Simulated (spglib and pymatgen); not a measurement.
## NaSrHfSbO₆ in F-43m

Space group F-43m (No. 216); a = 8.102 Å, b = 8.102 Å, c = 8.102 Å, α = 90.00°, β = 90.00°, γ = 90.00°

| atom | site | symmetry | x | y | z |
|---|---|---|---|---|---|
| Na | 4c | -43m | 0.2500 | 0.2500 | 0.2500 |
| Sr | 4d | -43m | 0.7500 | 0.7500 | 0.7500 |
| Hf | 4a | -43m | 0.0000 | 0.0000 | 0.0000 |
| Sb | 4b | -43m | 0.5000 | 0.5000 | 0.5000 |
| O | 24f | 2.mm | 0.0000 | 0.0000 | 0.2541 |

Problem. Decompose the zone-centre vibrations into irreducible representations and say which are IR or Raman active.

Solution. Point group -43m, 10 atoms in the primitive cell, 30 modes. Γ = A1 + E + 2T1 + 7T2. Acoustic: T2. IR active: 6T2. Raman active: A1 + E + 6T2. Silent: 2T1. (Labels as in phonopy's character tables, standard setting.)

Problem. Can this crystal be polar, piezoelectric or chiral, and how many independent tensor components has it?

Solution. 
```
Quantity                                                                                Value
------------------------  -------------------------------------------------------------------
Point group                                                                              -43m
Centre of inversion                                                                        no
Chiral (Sohncke) group                                                                     no
Spontaneous polarisation                                                            forbidden
Dielectric tensor                                       1 independent; non-zero ε11, ε22, ε33
Piezoelectric tensor                                    1 independent; non-zero d14, d25, d36
Elastic tensor            3 independent; non-zero C11, C12, C13, C22, C23, C33, C44, C55, C66
```

(Cartesian frame: a along x, b in the xy plane; Voigt indices.)

The structure is the DFT-relaxed one (GGA, GGA+U or r2SCAN) of Materials Project entry mp-1518616. By spglib and pymatgen, symprec 0.01 Å.
